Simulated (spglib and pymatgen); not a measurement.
NdSi2Ni in Cmcm

Space group Cmcm (No. 63); a = 4.1426 Å, b = 16.3894 Å, c = 4.0460 Å, α = β = γ = 90.00°

| atom | site | symmetry | x | y | z |
|---|---|---|---|---|---|
| Nd | 4c | m2m | 0.0000 | 0.1066 | 0.7500 |
| Si | 4c | m2m | 0.0000 | 0.2498 | 0.2500 |
| Si | 4c | m2m | 0.0000 | 0.5410 | 0.2500 |
| Ni | 4c | m2m | 0.0000 | 0.6814 | 0.2500 |

In the conventional cell, repeated periodically, the Si atom at (0.0000, 0.5410, 0.2500) of the first cell is removed; no atom relaxes.

Problem. What space group results, and how do the sites split?

Solution. Orthorhombic, point group mm2 (order 4, from 8), Pearson symbol oP15. Geometry alone; nothing is said of energy. Sites in one of the equivalent settings:

Space group Pmm2 (No. 25); a = 4.0460 Å, b = 4.1426 Å, c = 16.3894 Å, α = 90.00°, β = 90.00°, γ = 90.00°

```tsv
atom	site	symmetry	x	y	z
Nd	1b	mm2	0.0000	0.5000	0.3934
Nd	1c	mm2	0.5000	0.0000	0.1066
Si	1a	mm2	0.0000	0.0000	0.2498
Si	1d	mm2	0.5000	0.5000	0.2502
Si	1c	mm2	0.5000	0.0000	0.4591
Si	1b	mm2	0.0000	0.5000	0.0410
Ni	1c	mm2	0.5000	0.0000	0.3186
Ni	1b	mm2	0.0000	0.5000	0.1814
Nd	1a	mm2	0.0000	0.0000	0.8934
Nd	1d	mm2	0.5000	0.5000	0.6066
Si	1b	mm2	0.0000	0.5000	0.7498
Si	1c	mm2	0.5000	0.0000	0.7502
Si	1d	mm2	0.5000	0.5000	0.9590
Ni	1d	mm2	0.5000	0.5000	0.8186
Ni	1a	mm2	0.0000	0.0000	0.6814
```

The structure is the DFT-relaxed one (GGA, GGA+U or r2SCAN) of Materials Project entry mp-3734. Analysis: spglib and pymatgen, 0.01 Å.
